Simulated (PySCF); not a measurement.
Gas-phase reaction: 2 F2 + 2 C4H8 (cyclic) → CH2FCF3 + 2 C3H7 (n-propyl)

Computed with PySCF (xtb for GFN2) and rigid-rotor harmonic-oscillator thermochemistry at 1 bar. † marks an energy on the PBE0/def2-TZVP geometry and frequencies; other levels use their own. MP2 freezes the core. 6-31G* has spherical d functions here. Open shells (unrestricted): C3H7 (n-propyl) (multiplicity 2); the rest are closed-shell singlets. GFN2 has no spin-polarisation term. B3LYP is the form with VWN-RPA correlation. No R ln 2 is added for the mirror-image form of C3H7 (n-propyl). MP2 isn't extrapolated to the basis-set limit; its ΔH°(298 K) is -792.2 kJ in def2-SVP and -779.3 kJ in def2-TZVPP. The harmonic model lacks anharmonicity and excited electronic states, which grow with temperature; levels with a mode under 35 cm⁻¹ are left out. Internal rotation in CH2FCF3, C3H7 (n-propyl) is treated as a harmonic vibration of one conformer, which makes the entropy rough. Warning, point group unlike the PBE0 one: C3H7 (n-propyl) (GFN2-xTB).

ΔH° and ΔS° at 298 K: B3LYP/def2-TZVP† -793 kJ, -37 J/K; GFN2-xTB -387 kJ, -28 J/K; HF/6-31G* -996 kJ, -48 J/K; MP2/def2-SVP† -792 kJ, -37 J/K.

### Question
With the heat capacities included, give log10 K (1 bar) at 500, 800, 1000, 1800, 2500 K from B3LYP/def2-TZVP†, GFN2-xTB, HF/6-31G*, MP2/def2-SVP†.

### Answer
| T (K) | B3LYP/def2-TZVP† | GFN2-xTB | HF/6-31G* | MP2/def2-SVP† |
|---|---|---|---|---|
| 500 | 81.0 | 39.1 | 101.8 | 81.0 |
| 800 | 50.3 | 24.4 | 63.1 | 50.3 |
| 1000 | 40.1 | 19.5 | 50.3 | 40.1 |
| 1800 | 22.1 | 11.0 | 27.5 | 22.1 |
| 2500 | 15.9 | 8.1 | 19.7 | 15.9 |
